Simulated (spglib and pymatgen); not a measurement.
Simulated powder pattern, Cu Kα, λ = 1.54184 Å (kinematic, ideal powder, no thermal factors, no anomalous dispersion; the 14 strongest lines at most, above 1 %, up to 2θ = 90°):

```
2θ (°)  I/Imax (%)
------  ----------
20.04           13
29.78          100
30.72           78
31.40           51
31.91           22
33.26           16
37.24           15
45.37           31
46.66           16
48.90           14
54.89           19
55.47           15
59.27           17
61.43           13
```

**Question.** To which candidate does the pattern belong?
A. BaEr2CoO5, Pnma (No. 62), a = 12.2891 Å, b = 5.7219 Å, c = 7.0801 Å, α = β = γ = 90.00°
B. BaTm2CoO5, Pnma (No. 62), a = 12.2288 Å, b = 5.6986 Å, c = 7.0474 Å, α = β = γ = 90.00°
C. Ba2CoWO6, I4/mmm (No. 139), a = b = 5.7564 Å, c = 8.4367 Å, α = β = γ = 90.00°

**Answer.** B, BaTm2CoO5, Pnma (No. 62), a = 12.2288 Å, b = 5.6986 Å, c = 7.0474 Å, α = β = γ = 90.00°

Other candidates: BaEr2CoO5, DFT-relaxed, Materials Project mp-21317; Ba2CoWO6, DFT-relaxed, Materials Project mp-1274542.

Coordinates from mp-505193 of the Materials Project (computed, not measured). Analysis: spglib and pymatgen, 0.01 Å.
